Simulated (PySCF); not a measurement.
Gas-phase reaction: 2 GaNH2 + Cl2 ⇌ 2 GaH + N2 + 2 HCl

Computed with PySCF and rigid-rotor harmonic-oscillator thermochemistry at 1 bar. † marks an energy on the PBE0/def2-TZVP geometry and frequencies; other levels use their own. 6-31G* has spherical d functions here. All species are closed-shell singlets. B3LYP is the form with VWN-RPA correlation. Ga: all electrons, no relativistic terms. GaNH2, GaH: computed as isolated molecules; such fragments, hydroxides, amides, oligomers or adducts are transient or little studied in the gas. The harmonic model lacks anharmonicity and excited electronic states, which grow with temperature; levels with a mode under 35 cm⁻¹ are left out.

ΔH° and ΔS° at 298 K: B3LYP/6-31G* 31 kJ, 237 J/K; B3LYP/def2-TZVP† 50 kJ, 239 J/K; BLYP/def2-TZVP† 44 kJ, 239 J/K.

Q: With the heat capacities included, give log10 K (1 bar) at 500, 1400, 1600, 1800, 2500 K from B3LYP/6-31G*, B3LYP/def2-TZVP†, BLYP/def2-TZVP†.

A: 
```json
[
 {"T (K)": "500", "B3LYP/6-31G*": "9.2", "B3LYP/def2-TZVP†": "7.3", "BLYP/def2-TZVP†": "8.0"},
 {"T (K)": "1400", "B3LYP/6-31G*": "11.3", "B3LYP/def2-TZVP†": "10.7", "BLYP/def2-TZVP†": "10.9"},
 {"T (K)": "1600", "B3LYP/6-31G*": "11.4", "B3LYP/def2-TZVP†": "10.9", "BLYP/def2-TZVP†": "11.1"},
 {"T (K)": "1800", "B3LYP/6-31G*": "11.5", "B3LYP/def2-TZVP†": "11.1", "BLYP/def2-TZVP†": "11.3"},
 {"T (K)": "2500", "B3LYP/6-31G*": "11.7", "B3LYP/def2-TZVP†": "11.4", "BLYP/def2-TZVP†": "11.6"}
]
```
